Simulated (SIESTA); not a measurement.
Band structure of ZrO2 (P1, 6 atoms in the cell).

```
ZrO2
1.0
    3.60017     0.00000     0.00000
    0.00000     3.60017     0.00000
    0.00000     0.00000     5.22516
Zr O
2 4
Direct
  0.99837   0.00330   0.99765
  0.49694   0.49740   0.49532
  0.99391   0.50618   0.30962
  0.01025   0.49725   0.80184
  0.49916   0.99645   0.19253
  0.50138   0.99942   0.70303
```

Method: GGA PBE, numerical atomic orbitals DZP, PseudoDojo PBE standard norm-conserving potentials (rewritten from UPF to PSML) run with SIESTA.

Settings: XC.functional = GGA; XC.authors = PBE; potentials = PseudoDojo PBE standard; PAO.BasisSize = DZP; PAO.EnergyShift = 0.01 Ry; MeshCutoff = 300 Ry; kgrid.MonkhorstPack = 6 6 4; OccupationFunction = FD; ElectronicTemperature = 10 K; MaxSCFIterations = 150; SCF.Mixer.Method = Broyden; SCF.Mixer.Weight = 0.1; SCF.Mixer.History = 6; SCF.DM.Tolerance = 1.0E-04.

The starting cell comes from a database of computed structures (which also holds hypothetical and non-ambient phases and stackings), without a prior relaxation at this level. Its atoms were displaced at random from the sites of space group no. 137. Values carry the incompleteness of an atom-centred basis.

Q: Predict the gap along the standard path and the places of the band edges.

A: The gap along the path is 3.72 eV, from Z to Γ; the smallest direct gap on it is 3.77 eV.

Levels in eV from the top of the valence band on the path, bands 21 to 25:
```
point     21     22     23     24    25
-----  -----  -----  -----  -----  ----
Γ      -0.91  -0.31  -0.23  -0.05  3.72
X      -1.61  -1.45  -0.27  -0.25  4.21
M      -1.01  -0.88  -0.54  -0.46  4.80
Z      -0.78  -0.60  -0.23   0.00  4.23
R      -1.42  -1.32  -0.87  -0.85  4.27
A      -1.70  -1.68  -0.18  -0.13  4.83
```

Higher empty bands are left out: an atom-centred basis made for the valence describes them poorly.
